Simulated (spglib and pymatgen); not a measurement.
Space group P2₁2₁2₁ (No. 19); a = 4.3335 Å, b = 6.9326 Å, c = 7.2969 Å, α = 90.00°, β = 90.00°, γ = 90.00°

```json
[
 {"atom": "Ag", "site": "4a", "symmetry": "1", "x": "0.4919", "y": "0.2261", "z": "0.1423"},
 {"atom": "Ag", "site": "4a", "symmetry": "1", "x": "0.1543", "y": "0.3881", "z": "0.4563"},
 {"atom": "S", "site": "4a", "symmetry": "1", "x": "0.1220", "y": "0.0037", "z": "0.3430"}
]
```

In the conventional cell, repeated periodically, the Ag atom at (0.4919, 0.2261, 0.1423) of the first cell is replaced by Sc; no atom relaxes.

Problem. Give the symmetry of the changed crystal and its independent sites.

Solution. Triclinic, point group 1 (order 1, from 4), Pearson symbol aP12. (No energy is implied.) Sites in one of the equivalent settings:

Space group P1 (No. 1); a = 4.333 Å, b = 6.933 Å, c = 7.297 Å, α = β = γ = 90.00°

| atom | site | symmetry | x | y | z |
|---|---|---|---|---|---|
| Ag | 1a | 1 | 0.0080 | 0.7739 | 0.6423 |
| Sc | 1a | 1 | 0.4919 | 0.2261 | 0.1423 |
| Ag | 1a | 1 | 0.5081 | 0.7261 | 0.3577 |
| Ag | 1a | 1 | 0.9919 | 0.2739 | 0.8577 |
| Ag | 1a | 1 | 0.8457 | 0.8881 | 0.0437 |
| Ag | 1a | 1 | 0.6543 | 0.1119 | 0.5437 |
| Ag | 1a | 1 | 0.3457 | 0.6119 | 0.9563 |
| Ag | 1a | 1 | 0.1543 | 0.3881 | 0.4563 |
| S | 1a | 1 | 0.1220 | 0.0037 | 0.3430 |
| S | 1a | 1 | 0.3780 | 0.9963 | 0.8430 |
| S | 1a | 1 | 0.6220 | 0.4963 | 0.6570 |
| S | 1a | 1 | 0.8780 | 0.5037 | 0.1570 |

Structure: Materials Project mp-1095694, relaxed with DFT. Worked out with spglib and pymatgen to 0.01 Å.
